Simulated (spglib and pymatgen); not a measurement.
NdSiRu in P4/nmm

Space group P4/nmm, origin choice 1 (No. 129); a = 4.2219 Å, b = 4.2219 Å, c = 6.9398 Å, α = 90.00°, β = 90.00°, γ = 90.00°

| atom | site | symmetry | x | y | z |
|---|---|---|---|---|---|
| Nd | 2c | 4mm | 0.0000 | 0.5000 | 0.3185 |
| Si | 2c | 4mm | 0.5000 | 0.0000 | 0.1717 |
| Ru | 2a | -4m2 | 0.0000 | 0.0000 | 0.0000 |

The cell is strained by +2 % along [100]; perpendicular directions and fractional coordinates are kept.

Which space group has the crystal after this change?

Orthorhombic, point group mmm (order 8, from 16), Pearson symbol oP6. Geometry alone; nothing is said of energy. Sites in one of the equivalent settings:

Space group Pmmn, origin choice 1 (No. 59); a = 4.222 Å, b = 4.306 Å, c = 6.940 Å, α = β = γ = 90.00°

```json
[
 {"atom": "Nd", "site": "2b", "symmetry": "mm2", "x": "0.0000", "y": "0.5000", "z": "0.3185"},
 {"atom": "Si", "site": "2b", "symmetry": "mm2", "x": "0.5000", "y": "0.0000", "z": "0.1717"},
 {"atom": "Ru", "site": "2a", "symmetry": "mm2", "x": "0.0000", "y": "0.0000", "z": "0.0000"}
]
```

Coordinates from mp-5239 of the Materials Project (computed, not measured). Analysis: spglib and pymatgen, 0.01 Å.
